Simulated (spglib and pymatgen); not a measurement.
Given:

```
Fe2Ni(PO4)2
1.0
    6.10731     0.00000     0.00000
    0.00000     4.77170     0.00000
   -0.05131     0.00000    10.52585
Fe Ni P O
4 2 4 16
Direct
  0.23687   0.02162   0.28217
  0.76313   0.97838   0.71783
  0.76313   0.52162   0.21783
  0.23687   0.47838   0.78217
  0.50000   0.00000   0.00000
  0.50000   0.50000   0.50000
  0.26354   0.57443   0.09785
  0.73646   0.42557   0.90215
  0.73646   0.07443   0.40215
  0.26354   0.92557   0.59785
  0.47199   0.72832   0.15849
  0.52801   0.27168   0.84151
  0.52801   0.22832   0.34151
  0.47199   0.77168   0.65849
  0.07168   0.68181   0.18014
  0.92832   0.31819   0.81986
  0.92832   0.18181   0.31986
  0.07168   0.81819   0.68014
  0.25764   0.80706   0.46055
  0.74236   0.19294   0.53945
  0.74236   0.30706   0.03945
  0.25764   0.69294   0.96055
  0.28147   0.24741   0.60255
  0.71853   0.75259   0.39745
  0.71853   0.74741   0.89745
  0.28147   0.25259   0.10255
```

Task: What is the symmetry of this crystal? Give space group, standard cell and sites.

Result: Monoclinic, point group 2/m, Pearson symbol mP26; the primitive cell holds 26 atoms. Sites, in one of the equivalent choices of origin:

Space group P2₁/c (No. 14); a = 6.1073 Å, b = 4.7717 Å, c = 10.5260 Å, α = γ = 90.00°, β = 90.28°

```json
[
 {"atom": "Fe", "site": "4e", "symmetry": "1", "x": "0.2369", "y": "0.0216", "z": "0.2822"},
 {"atom": "Ni", "site": "2b", "symmetry": "-1", "x": "0.5000", "y": "0.5000", "z": "0.5000"},
 {"atom": "P", "site": "4e", "symmetry": "1", "x": "0.2635", "y": "0.5744", "z": "0.0979"},
 {"atom": "O", "site": "4e", "symmetry": "1", "x": "0.5280", "y": "0.2283", "z": "0.3415"},
 {"atom": "O", "site": "4e", "symmetry": "1", "x": "0.0717", "y": "0.6818", "z": "0.1801"},
 {"atom": "O", "site": "4e", "symmetry": "1", "x": "0.7424", "y": "0.3071", "z": "0.0394"},
 {"atom": "O", "site": "4e", "symmetry": "1", "x": "0.2815", "y": "0.2526", "z": "0.1025"}
]
```

Structure: Materials Project mp-17631, relaxed with DFT. Worked out with spglib and pymatgen to 0.01 Å.
